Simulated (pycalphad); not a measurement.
Source of the numbers: pycalphad with the COST 507 light-alloy database (1999); pressure 1 atm. No gas phase is included, though pure Zn would boil below 1450 K. The database dates from 1999; later assessments differ in places, in temperatures and in the compounds included. Kinetics are ignored, which matters at the lower temperatures.

Molar enthalpy of Zn-52.72Cu (at.%) in equilibrium (SER reference):

```csv
T (K),H (kJ/mol),phases
1450,33.69,liquid
1400,32.12,liquid
1350,30.55,liquid
1300,28.99,liquid
1250,27.44,liquid
1200,25.90,liquid
1175,25.13,liquid
1150,24.37,liquid
1125,14.04,bcc
1100,13.28,bcc
1050,11.78,bcc
1000,10.29,bcc
950,8.80,bcc
900,7.31,bcc
850,5.84,bcc
800,4.37,bcc
750,2.91,bcc
700,1.00,ordered bcc (B2)
650,-0.93,ordered bcc (B2)
600,-2.78,ordered bcc (B2)
550,-4.54,ordered bcc (B2)
500,-6.20,ordered bcc (B2)
450,-7.78,ordered bcc (B2)
400,-9.26,ordered bcc (B2)
350,-10.64,ordered bcc (B2)
```

Cooling from 1150 K to 1125 K, across the freezing range, releases 10.3 kJ/mol, or 160 J/g. The slope is 31 J/(mol K) in the liquid and 30 J/(mol K) just below the solidus, where it includes any heat of precipitation. Liquidus 1148 K, solidus 1140 K. Changes were sought between steps of 25 K, so a narrower field can be missed.
